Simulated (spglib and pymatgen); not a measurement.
Space group R32, hexagonal axes (No. 155); a = b = 5.807 Å, c = 24.074 Å, α = β = 90.00°, γ = 120.00°

```csv
atom,site,symmetry,x,y,z
Ta,6c,3.,0.0000,0.0000,0.3332
Ta,3a,32,0.0000,0.0000,0.0000
In,6c,3.,0.0000,0.0000,0.1665
S,18f,1,0.6679,0.6679,0.3976
```

How many optical modes are there at Γ, of which symmetry, and which show in IR and Raman spectra?

Point group 32, 11 atoms in the primitive cell, 33 modes. Γ = 5A1 + 6A2 + 11E. Acoustic: A2 + E. IR active: 5A2 + 10E. Raman active: 5A1 + 10E. Silent: none. (Labels as in phonopy's character tables, standard setting.)

The structure is the DFT-relaxed one (GGA, GGA+U or r2SCAN) of Materials Project entry mp-1218117. By spglib and pymatgen, symprec 0.01 Å.
